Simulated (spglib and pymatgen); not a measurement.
## TlBF₄ in Pnma

Space group Pnma (No. 62); a = 9.0731 Å, b = 5.5394 Å, c = 7.2535 Å, α = β = γ = 90.00°

```csv
atom,site,symmetry,x,y,z
Tl,4c,.m.,0.1853,0.2500,0.1630
B,4c,.m.,0.0619,0.2500,0.6924
F,8d,1,0.0766,0.0429,0.8056
F,4c,.m.,0.1752,0.2500,0.5603
F,4c,.m.,0.0770,0.7500,0.3908
```

All Tl atoms are moved by 0.15 Å along [001], the rest is kept.

### Question
Which space group has the crystal after this change?

### Answer
Orthorhombic, point group mm2 (order 4, from 8), Pearson symbol oP24. Sites in one of the equivalent settings:

Space group Pmn2₁ (No. 31); a = 5.539 Å, b = 9.073 Å, c = 7.253 Å, α = β = γ = 90.00°

```csv
atom,site,symmetry,x,y,z
Tl,2a,m..,0.0000,0.0647,0.3577
Tl,2a,m..,0.0000,0.5647,0.1836
B,2a,m..,0.5000,0.3119,0.1924
B,2a,m..,0.0000,0.1881,0.8076
F,4b,1,0.2929,0.3266,0.3056
F,4b,1,0.2071,0.1734,0.6944
F,2a,m..,0.5000,0.4252,0.0603
F,2a,m..,0.0000,0.0748,0.9397
F,2a,m..,0.5000,0.1730,0.1092
F,2a,m..,0.0000,0.3270,0.8908
```

The structure is the DFT-relaxed one (GGA, GGA+U or r2SCAN) of Materials Project entry mp-30548. By spglib and pymatgen, symprec 0.01 Å.
